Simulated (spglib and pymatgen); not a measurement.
Total pair distribution g(r) of the ideal crystal, all pairs weighted alike, broadened by a Gaussian of σ = 0.08 Å:

(r (Å), g(r)): (2.1, 0.00); (2.2, 0.04); (2.3, 0.50); (2.4, 1.67); (2.5, 2.28); (2.6, 3.03); (2.7, 2.95); (2.8, 1.61); (2.9, 1.82); (3.0, 1.64); (3.1, 0.81); (3.2, 0.73); (3.3, 0.79); (3.4, 1.12); (3.5, 1.07); (3.6, 0.50); (3.7, 0.18); (3.8, 0.25); (3.9, 0.23); (4.0, 0.19); (4.1, 0.45); (4.2, 1.15); (4.3, 1.95); (4.4, 1.50); (4.5, 1.18); (4.6, 1.39); (4.7, 1.05); (4.8, 0.87); (4.9, 0.92); (5.0, 0.91); (5.1, 0.79); (5.2, 0.56); (5.3, 0.50); (5.4, 1.13); (5.5, 1.96); (5.6, 1.98); (5.7, 1.57); (5.8, 1.27); (5.9, 0.94); (6.0, 0.54)

Question: Which structure gives this pair distribution?
A) HfSiO4, I4₁/amd, origin choice 1 (No. 141), a = b = 6.5534 Å, c = 5.9645 Å, α = β = γ = 90.00°
B) HfSiSe, P4/nmm, origin choice 1 (No. 129), a = b = 3.5592 Å, c = 8.7083 Å, α = β = γ = 90.00°
C) HfCrSi, Pnma (No. 62), a = 6.7301 Å, b = 3.4572 Å, c = 7.8557 Å, α = β = γ = 90.00°
D) NbCrSi, P-62m (No. 189), a = b = 6.6505 Å, c = 3.3223 Å, α = β = 90.00°, γ = 120.00°

Answer: C, HfCrSi, Pnma (No. 62), a = 6.7301 Å, b = 3.4572 Å, c = 7.8557 Å, α = β = γ = 90.00°

Other candidates: HfSiO4, DFT-relaxed, Materials Project mp-4609; HfSiSe, DFT-relaxed, Materials Project mp-13962; NbCrSi, DFT-relaxed, Materials Project mp-9916.

Coordinates from mp-1102342 of the Materials Project (computed, not measured). (spglib and pymatgen; tolerance 0.01 Å.)
